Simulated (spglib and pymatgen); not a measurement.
Space group P-4m2 (No. 115); a = 3.850 Å, b = 3.850 Å, c = 17.436 Å, α = 90.00°, β = 90.00°, γ = 90.00°

| atom | site | symmetry | x | y | z |
|---|---|---|---|---|---|
| Zr | 2g | 2mm. | 0.5000 | 0.0000 | 0.3794 |
| Zr | 2g | 2mm. | 0.0000 | 0.5000 | 0.1278 |
| Si | 1c | -4m2 | 0.5000 | 0.5000 | 0.5000 |
| Si | 1a | -4m2 | 0.0000 | 0.0000 | 0.0000 |
| Si | 1d | -4m2 | 0.0000 | 0.0000 | 0.5000 |
| Sb | 2g | 2mm. | 0.5000 | 0.0000 | 0.1996 |
| Sb | 2g | 2mm. | 0.0000 | 0.5000 | 0.3099 |
| Sb | 1b | -4m2 | 0.5000 | 0.5000 | 0.0000 |

**Question.** What layers does a cut along (100) meet, and what is the surface unit cell?

**Answer.** Surface mesh 3.850 Å × 17.436 Å, angle 90.0°, area 67.12 Å². The stacking repeats (up to a lateral shift) every 3.850 Å. Layers (atoms within 0.1 Å grouped), per mesh:

```json
[
 {"layer": "1", "height (Å)": "0.00", "atoms": "Sb3 Si Zr2", "gap to next (Å)": "1.92"},
 {"layer": "2", "height (Å)": "1.92", "atoms": "Sb2 Si2 Zr2", "gap to next (Å)": "1.92"}
]
```

Coordinates from mp-1215356 of the Materials Project (computed, not measured). By spglib and pymatgen, symprec 0.01 Å.
